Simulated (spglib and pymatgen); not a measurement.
Space group Pnma (No. 62); a = 17.536 Å, b = 3.900 Å, c = 3.944 Å, α = 90.00°, β = 90.00°, γ = 90.00°

```
atom  site  symmetry       x       y       z
----  ----  --------  ------  ------  ------
Y       4c       .m.  0.1399  0.2500  0.7607
As      4c       .m.  0.0017  0.2500  0.2908
Se      4c       .m.  0.1873  0.7500  0.2580
```

### Question
How many optical modes are there at Γ, of which symmetry, and which show in IR and Raman spectra?

### Answer
Point group mmm, 12 atoms in the primitive cell, 36 modes. Γ = 6Ag + 3B1g + 6B2g + 3B3g + 3Au + 6B1u + 3B2u + 6B3u. Acoustic: B1u + B2u + B3u. IR active: 5B1u + 2B2u + 5B3u. Raman active: 6Ag + 3B1g + 6B2g + 3B3g. Silent: 3Au. (Labels as in phonopy's character tables, standard setting.)

The structure is the DFT-relaxed one (GGA, GGA+U or r2SCAN) of Materials Project entry mp-1095603. (spglib and pymatgen; tolerance 0.01 Å.)
